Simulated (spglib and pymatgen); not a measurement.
TeRuSe: a form to analyse

This cell was written in a non-standard basis with a shifted origin.

```
CELL_PARAMETERS angstrom
     -2.63163     3.54925     4.41482
    -10.38109     3.03812     0.20635
     -4.88980    -3.88085     0.20521
ATOMIC_POSITIONS crystal
  Ru 0.03469 0.13903 0.12703
  Ru 0.52085 0.63903 0.11319
  Ru 0.53469 0.12519 0.64087
  Ru 0.04853 0.62519 0.62703
  Se 0.28887 0.25502 0.88121
  Se 0.53469 0.50920 0.87285
  Se 0.28051 0.00920 0.62703
  Se 0.03469 0.75502 0.12703
  Te 0.78501 0.25695 0.62703
  Te 0.53469 0.75695 0.37735
  Te 0.78437 0.00727 0.37671
  Te 0.03469 0.50727 0.12703
```

**Question.** Reduce this cell to its standard setting and name the space group.

**Answer.** Cubic, point group 23, Pearson symbol cP12; the primitive cell holds 12 atoms. Sites, in one of the equivalent choices of origin:

Space group P2₁3 (No. 198); a = 6.2461 Å, b = 6.2461 Å, c = 6.2461 Å, α = 90.00°, β = 90.00°, γ = 90.00°

```csv
atom,site,symmetry,x,y,z
Te,4a,.3.,0.3752,0.3752,0.3752
Ru,4a,.3.,0.0069,0.0069,0.0069
Se,4a,.3.,0.6229,0.6229,0.6229
```

Structure: Materials Project mp-1217287, relaxed with DFT. (spglib and pymatgen; tolerance 0.01 Å.)
